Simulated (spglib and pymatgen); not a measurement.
```
ZrNb2Pd9
1.0
   -1.98545     1.98545    12.19507
    1.98545    -1.98545    12.19507
    1.98545     1.98545   -12.19507
Zr Nb Pd
1 2 9
Direct
  0.00000   0.00000   0.00000
  0.66692   0.66692   0.00000
  0.33308   0.33308   0.00000
  0.58614   0.08614   0.50000
  0.41386   0.91386   0.50000
  0.08614   0.58614   0.50000
  0.91386   0.41386   0.50000
  0.25000   0.75000   0.50000
  0.75000   0.25000   0.50000
  0.50000   0.50000   0.00000
  0.16822   0.16822   0.00000
  0.83178   0.83178   0.00000
```

Give the reciprocal lattice vectors (with 2π) and the volume of the Brillouin zone.

rows in 1/Å:
```
0.0000  1.5823  0.2576
1.5823  0.0000  0.2576
1.5823  1.5823  0.0000
```

Zone volume 1.290 Å⁻³.

How many irreducible k-points remain of a Γ-centred 8×8×8 mesh, with time reversal?

59 of 512.

Coordinates from mp-1215244 of the Materials Project (computed, not measured). Worked out with spglib and pymatgen to 0.01 Å.
